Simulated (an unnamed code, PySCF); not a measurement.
This unnamed-code input computes a B3LYP/def2-TZVPD energy:

Input for the unnamed code:
```yaml
crystal:
  periodic: [false, false, false]
  atoms:
    - {symbol: C, position_ang: [1.77266107, -0.37781212, -0.49450895]}
    - {symbol: C, position_ang: [0.75415030, 0.13518868, 0.14209872]}
    - {symbol: C, position_ang: [-0.63467885, 0.52320556, -0.14689305]}
    - {symbol: O, position_ang: [-1.59865302, -0.16560758, 0.63956197]}
    - {symbol: H, position_ang: [1.70582914, -0.64171866, -1.55330630]}
    - {symbol: H, position_ang: [2.72839307, -0.56327827, -0.01555826]}
    - {symbol: H, position_ang: [-0.82259592, 0.36711080, -1.22491929]}
    - {symbol: H, position_ang: [-0.78728566, 1.58516023, 0.05564792]}
    - {symbol: H, position_ang: [-1.38791152, -1.10590630, 0.61745988]}
basis:
  gaussian:
    orbitals: def2-TZVPD
hamiltonian:
  xc: {name: B3LYP}
magnetization: {spin_polarized: true, initial_magnetization: 1}
output: {forces: true}
```

Task: Write an input for the same energy in PySCF and say what it gives.

Result: 
```python
from pyscf import gto, scf, dft

mol = gto.M(
    atom='''
    C     1.77266107   -0.37781212   -0.49450895
    C     0.75415030    0.13518868    0.14209872
    C    -0.63467885    0.52320556   -0.14689305
    O    -1.59865302   -0.16560758    0.63956197
    H     1.70582914   -0.64171866   -1.55330630
    H     2.72839307   -0.56327827   -0.01555826
    H    -0.82259592    0.36711080   -1.22491929
    H    -0.78728566    1.58516023    0.05564792
    H    -1.38791152   -1.10590630    0.61745988
    ''',
    basis='def2-tzvpd',
    charge=0,
    spin=1,
    verbose=4,
)

mf = dft.UKS(mol, xc='b3lyp').density_fit(auxbasis='def2-universal-jkfit')
mf.grids.level = 3
mf.conv_tol = 1e-9
mf.max_cycle = 100
mf.max_memory = 1500
mf.kernel()
if not mf.converged:
    mf = mf.newton()
    mf.kernel(mf.make_rdm1())
for _ in range(2):
    mo, _, stable, _ = mf.stability(return_status=True)
    if stable:
        break
    mf.kernel(mf.make_rdm1(mo, mf.mo_occ))
mf.analyze()
```
It gives -192.52186 Eh, and the unnamed code -192.52178 Eh, a difference of 0.08 mEh, from the treatment of integrals and grids.

It need not be the lowest isomer of its formula.
